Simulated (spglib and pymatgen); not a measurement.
LaBr$_{2}$ in P6₃/mmc

Space group P6₃/mmc (No. 194); a = 4.137 Å, b = 4.137 Å, c = 15.267 Å, α = 90.00°, β = 90.00°, γ = 120.00°

| atom | site | symmetry | x | y | z |
|---|---|---|---|---|---|
| La | 2b | -6m2 | 0.0000 | 0.0000 | 0.2500 |
| Br | 4f | 3m. | 0.3333 | 0.6667 | 0.1242 |

Question: What layers does a cut along (100) meet, and what is the surface unit cell?

Answer: Surface mesh 4.137 Å × 15.267 Å, angle 90.0°, area 63.16 Å². The stacking repeats (up to a lateral shift) every 3.583 Å. Layers (atoms within 0.1 Å grouped), per mesh:

```tsv
layer	height (Å)	atoms	gap to next (Å)
1	0.00	Br2	1.19
2	1.19	La2	1.19
3	2.39	Br2	1.19
```

The structure is the DFT-relaxed one (GGA, GGA+U or r2SCAN) of Materials Project entry mp-28572. Worked out with spglib and pymatgen to 0.01 Å.
